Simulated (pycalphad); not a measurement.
Source of the numbers: pycalphad with the COST 507 light-alloy database (1999); pressure 1 atm. The data set is of 1999 and partly superseded. Not assessed as a whole: an extrapolation from subsystems, which can miss ternary compounds. Amounts are mole fractions of atoms.

Give the equilibrium state of Mg-1.28Li-0.53Cu (at.%) at 750 K.


```
T = 750.00 K, P = 101325 Pa, N = 1 mol of atoms
G = -31445 J/mol, H = 12171 J/mol, S = 58.15 J/(mol K)  (SER reference)
chemical potentials (J/mol): Mg -30914, Li -61112, Cu -58049
phase             fraction      x(Mg)      x(Li)      x(Cu)
HCP_A3              0.9855     0.9866     0.0130   0.000458
CUMG2               0.0145     0.6667       none     0.3333
```

Give the equilibrium state of Mg-1.28Li-0.53Cu (at.%) at 890 K.


```
T = 890.00 K, P = 101325 Pa, N = 1 mol of atoms
G = -40045 J/mol, H = 17733 J/mol, S = 64.92 J/(mol K)  (SER reference)
chemical potentials (J/mol): Mg -39368, Li -74155, Cu -83057
phase             fraction      x(Mg)      x(Li)      x(Cu)
HCP_A3              0.8511     0.9871     0.0127   0.000169
LIQUID              0.1489     0.9520     0.0134     0.0346
```

Database names, with the compositions (at.%) that they take in these runs: CUMG2: Mg 67 Cu 33. HCP_A3 is hcp. An entry "none" or "no" means that the model of the phase leaves that element out.
